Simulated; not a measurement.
Related cells compared by their band gap.

Cell A: MgH2 (rutile, P4₂/mnm), 72 atoms in the cell, a perfect crystal on lattice vectors that match the other cells', k-point mesh 3×3×3 on the run's own vectors.

Cell B: a supercell of 72 sites of MgH2 (rutile, P4₂/mnm) with one empty H site amid 3 Mg; an odd number of electrons; spin state with PBE: net moment 1.0 μB a cell, k-point mesh 3×3×3.
```
CELL_PARAMETERS angstrom
      9.03246     0.00000     0.00000
      0.00000     9.03246     0.00000
      0.00000     0.00000     9.03919
ATOMIC_POSITIONS crystal
  Mg 0.24958 0.24952 0.16661
  Mg 0.99928 0.00072 0.00000
  H  0.34738 0.34767 0.00000
  H  0.15179 0.15210 0.00000
  H  0.09786 0.40218 0.16688
  H  0.40172 0.09715 0.16658
  Mg 0.25151 0.25021 0.50000
  Mg 0.99990 0.00010 0.33342
  H  0.34938 0.34653 0.33290
  H  0.15210 0.15231 0.33372
  H  0.09819 0.40189 0.50000
  H  0.40086 0.09574 0.50000
  Mg 0.24958 0.24952 0.83339
  Mg 0.99990 0.00010 0.66658
  H  0.34938 0.34653 0.66710
  H  0.15210 0.15231 0.66628
  H  0.09786 0.40218 0.83312
  H  0.40172 0.09715 0.83342
  Mg 0.24961 0.75039 0.16654
  Mg 0.00017 0.49988 0.00000
  H  0.34779 0.84771 0.00000
  H  0.15229 0.65221 0.00000
  H  0.09751 0.90249 0.16664
  H  0.40202 0.59798 0.16639
  Mg 0.25003 0.74997 0.50000
  Mg 0.00013 0.50018 0.33335
  H  0.34836 0.84691 0.33326
  H  0.15309 0.65164 0.33326
  H  0.09777 0.90223 0.50000
  H  0.40424 0.59576 0.50000
  Mg 0.24961 0.75039 0.83346
  Mg 0.00013 0.50018 0.66665
  H  0.34836 0.84691 0.66674
  H  0.15309 0.65164 0.66674
  H  0.09751 0.90249 0.83336
  H  0.40202 0.59798 0.83361
  Mg 0.74926 0.25074 0.16682
  Mg 0.50012 0.99983 0.00000
  H  0.84787 0.34783 0.00000
  H  0.65217 0.15213 0.00000
  H  0.59758 0.40242 0.16576
  H  0.90176 0.09824 0.16714
  Mg 0.75000 0.25000 0.50000
  Mg 0.49982 0.99987 0.33335
  H  0.84620 0.34948 0.33379
  H  0.65052 0.15380 0.33379
  H  0.90168 0.09832 0.50000
  Mg 0.74926 0.25074 0.83318
  Mg 0.49982 0.99987 0.66665
  H  0.84620 0.34948 0.66621
  H  0.65052 0.15380 0.66621
  H  0.59758 0.40242 0.83424
  H  0.90176 0.09824 0.83286
  Mg 0.75048 0.75042 0.16661
  Mg 0.50002 0.49998 0.00000
  H  0.84790 0.84821 0.00000
  H  0.65233 0.65262 0.00000
  H  0.59782 0.90214 0.16688
  H  0.90285 0.59828 0.16658
  Mg 0.74979 0.74849 0.50000
  Mg 0.49962 0.50038 0.33142
  H  0.84769 0.84790 0.33372
  H  0.65347 0.65062 0.33290
  H  0.59811 0.90181 0.50000
  H  0.90426 0.59914 0.50000
  Mg 0.75048 0.75042 0.83339
  Mg 0.49962 0.50038 0.66858
  H  0.84769 0.84790 0.66628
  H  0.65347 0.65062 0.66710
  H  0.59782 0.90214 0.83312
  H  0.90285 0.59828 0.83342
```

All numbers come from an electronic-structure code, plane waves with PAW, the program's default PAW set, cutoff 420 eV, 500 eV for r2SCAN. The structures are at rest with PBE, within the held lattices; other levels are single points on them. Neutral cells; Fermi-Dirac smearing of at most 0.05 eV in the solids, energies taken to zero width. The lattices are those relaxed with PBE, so at other levels the solids can be strained, which adds to the spread. Larger cells are relaxed from a start prepared with the learned potential CHGNet, on a coarser mesh till forces fall under 0.03 eV/Å, which some starts already meet. Cells are local rest points, mostly with their start's symmetry. Spin states are those reached from the starting moments, not proven ground states. No correction for cell size. A dispersion term ran beside these levels; it doesn't touch the electrons. Gaps are highest filled to lowest empty Kohn-Sham level on the run's k-point mesh, states of defects and surfaces included; edges off the mesh make the true gap smaller, and under 0.08 eV counts as none.

Problem. Give the band gap (eV) at the level r2SCAN, cell by cell.

Solution. 
| cell | r2SCAN |
|---|---|
| A | 4.54 |
| B | 1.43 |

With r2SCAN the value of A exceeds that of B by 3.11 eV.

Problem. How do the other levels compare?

Solution. 
| cell | PBE |
|---|---|
| A | 3.91 |
| B | 1.05 |

With PBE the value of A exceeds that of B by 2.86 eV.
